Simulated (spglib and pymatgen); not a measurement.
```
CELL_PARAMETERS angstrom
      7.80719     0.00000     0.00000
     -3.90360     6.76122     0.00000
      0.00000     0.00000     3.78546
ATOMIC_POSITIONS crystal
  Tb 0.59837 0.00000 0.50000
  Tb 0.40163 0.40163 0.50000
  Tb 0.00000 0.59837 0.50000
  Tl 0.26811 0.00000 0.00000
  Tl 0.73189 0.73189 0.00000
  Tl 0.00000 0.26811 0.00000
  Pd 0.00000 0.00000 0.50000
  Pd 0.33333 0.66667 0.00000
  Pd 0.66667 0.33333 0.00000
```

Problem. Give the reciprocal lattice vectors (with 2π) and the volume of the Brillouin zone.

Solution. rows in 1/Å:
```
0.8048  0.4646  0.0000
0.0000  0.9293  0.0000
0.0000  0.0000  1.6598
```

Zone volume 1.241 Å⁻³.

Problem. How many irreducible k-points remain of a Γ-centred 4×4×6 mesh, with time reversal?

Solution. 16 of 96.

Structure: Materials Project mp-30837, relaxed with DFT. Worked out with spglib and pymatgen to 0.01 Å.
